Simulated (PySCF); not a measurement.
Gas-phase reaction: 2 TiCl3OH + 2 ClO ⇌ TiCl4.H2O + 3 O + TiCl4

Computed with PySCF (xtb for GFN2) and rigid-rotor harmonic-oscillator thermochemistry at 1 bar. † marks an energy on the PBE0/def2-TZVP geometry and frequencies; other levels use their own. Open shells (unrestricted): ClO (multiplicity 2, electronic degeneracy 4), O (multiplicity 3, electronic degeneracy 9); the rest are closed-shell singlets. GFN2 has no spin-polarisation term. Spin-orbit splitting is ignored; it lowers the true energy and changes the entropy of ClO, O. Adducts (TiCl4.H2O) have no counterpoise correction, and HF, PBE, BLYP, B3LYP and PBE0 lack dispersion. TiCl3OH, TiCl4.H2O: computed as isolated molecules; such fragments, hydroxides, amides, oligomers or adducts are transient or little studied in the gas. The harmonic model lacks anharmonicity and excited electronic states, which grow with temperature; levels with a mode under 35 cm⁻¹ are left out. Soft modes under 120 cm⁻¹ make the harmonic entropy rough for TiCl3OH, TiCl4.H2O, TiCl4. Warning, point group unlike the PBE0 one: TiCl3OH (GFN2-xTB).

ΔH° and ΔS° at 298 K: GFN2-xTB 1484 kJ, 95 J/K; M06-2X/def2-TZVP† 540 kJ, 40 J/K; PBE/def2-SVP 646 kJ, 46 J/K; PBE/def2-TZVP† 695 kJ, 40 J/K; PBE0/def2-QZVP† 568 kJ, 40 J/K.

### Question
With the heat capacities included, give log10 K (1 bar) at 600, 800, 1400, 1600, 1800 K from GFN2-xTB, M06-2X/def2-TZVP†, PBE/def2-SVP, PBE/def2-TZVP†, PBE0/def2-QZVP†.

### Answer
```json
[
 {"T (K)": "600", "GFN2-xTB": "-124.0", "M06-2X/def2-TZVP†": "-44.7", "PBE/def2-SVP": "-53.6", "PBE/def2-TZVP†": "-58.3", "PBE0/def2-QZVP†": "-47.2"},
 {"T (K)": "800", "GFN2-xTB": "-91.5", "M06-2X/def2-TZVP†": "-32.9", "PBE/def2-SVP": "-39.5", "PBE/def2-TZVP†": "-43.0", "PBE0/def2-QZVP†": "-34.7"},
 {"T (K)": "1400", "GFN2-xTB": "-49.6", "M06-2X/def2-TZVP†": "-17.5", "PBE/def2-SVP": "-21.1", "PBE/def2-TZVP†": "-23.3", "PBE0/def2-QZVP†": "-18.5"},
 {"T (K)": "1600", "GFN2-xTB": "-42.6", "M06-2X/def2-TZVP†": "-14.9", "PBE/def2-SVP": "-18.0", "PBE/def2-TZVP†": "-20.0", "PBE0/def2-QZVP†": "-15.8"},
 {"T (K)": "1800", "GFN2-xTB": "-37.2", "M06-2X/def2-TZVP†": "-12.9", "PBE/def2-SVP": "-15.6", "PBE/def2-TZVP†": "-17.4", "PBE0/def2-QZVP†": "-13.7"}
]
```
